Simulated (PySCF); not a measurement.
Gas-phase reaction: 2 SiH₂Cl + HCl = SiHCl₃ + SiH₄

Computed with PySCF (xtb for GFN2) and rigid-rotor harmonic-oscillator thermochemistry at 1 bar. † marks an energy on the PBE0/def2-TZVP geometry and frequencies; other levels use their own. MP2 and CCSD(T) freeze the core. 6-31G* has spherical d functions here. Open shells (unrestricted): SiH₂Cl (multiplicity 2); the rest are closed-shell singlets. GFN2 has no spin-polarisation term. B3LYP is the form with VWN-RPA correlation. SiH₂Cl: computed as isolated molecules; such fragments, hydroxides, amides, oligomers or adducts are transient or little studied in the gas. MP2 isn't extrapolated to the basis-set limit; its ΔH°(298 K) is -414.6 kJ in def2-SVP and -428.4 kJ in def2-TZVPP. CCSD(T) isn't extrapolated to the basis-set limit; its ΔH°(298 K) is -404.6 kJ in def2-SVP and -415.5 kJ in def2-TZVPP. The harmonic model lacks anharmonicity and excited electronic states, which grow with temperature; levels with a mode under 35 cm⁻¹ are left out.

```
level                ΔE electronic, kJ  ΔH°(298 K), kJ  ΔS°(298 K), J/K  ΔG°(1400 K), kJ
-------------------  -----------------  --------------  ---------------  ---------------
B3LYP/def2-TZVP†                  -404            -394             -192             -128
CCSD(T)/def2-TZVPP†               -425            -415             -192             -150
GFN2-xTB                          -437            -427             -188             -168
HF/6-31G*                         -354            -343             -194              -74
HF/def2-TZVP†                     -353            -343             -192              -77
MP2/def2-SVP†                     -424            -415             -192             -149
PBE/def2-TZVP†                    -399            -389             -192             -123
PBE0/def2-SVP†                    -411            -401             -192             -135
r2SCAN/def2-TZVP†                 -409            -399             -192             -133
ωB97M-V/def2-TZVP†                -446            -436             -192             -170
```
ΔH° is lowest at ωB97M-V/def2-TZVP† and highest at HF/def2-TZVP†. No reference value is set beside these.
